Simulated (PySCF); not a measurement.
Gas-phase reaction: 2 SnI2 + 2 H → SnI4 + SnH2

Computed with PySCF and rigid-rotor harmonic-oscillator thermochemistry at 1 bar. † marks an energy on the PBE0/def2-TZVP geometry and frequencies; other levels use their own. MP2 freezes the core. Open shells (unrestricted): H (multiplicity 2); the rest are closed-shell singlets. I, Sn: scalar-relativistic def2 core potential, no spin-orbit coupling. SnH2: computed as isolated molecules; such fragments, hydroxides, amides, oligomers or adducts are transient or little studied in the gas. MP2 isn't extrapolated to the basis-set limit.

PBE/def2-SVP gives ΔH°(298 K) = -237 kJ.

Q: What do MP2/def2-SVP†, PBE/def2-TZVP†, PBE0/def2-QZVP† give?

A: MP2/def2-SVP†: -271 kJ; PBE/def2-TZVP†: -242 kJ; PBE0/def2-QZVP†: -268 kJ. For scale, ΔH°(298 K) is -237 kJ at this level, -306 kJ at ωB97M-V/def2-TZVP†, and runs from -313 to -197 kJ over the 17 levels computed († marks an energy on the PBE0/def2-TZVP geometry).
